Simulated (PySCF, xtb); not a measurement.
Mg4, SMILES [Mg]12[Mg]3[Mg]1[Mg]23 (connectivity only; charge and spin as stated), neutral, multiplicity 1.

Harmonic wavenumbers (cm⁻¹) from GFN2-xTB run with xtb at its own minimum, in rising order: 123, 123, 176, 177, 177, 211.

Question: What does PBE0-D3(BJ)/def2-TZVP (PySCF) give at its own minimum? (An estimate is asked for; the answer gives what the named calculation found.)

Answer: 150, 150, 174, 174, 174, 193. Paired by order, the mean absolute difference is 13 cm⁻¹ and the zero-point energies are 1.4 and 1.4 kcal/mol.
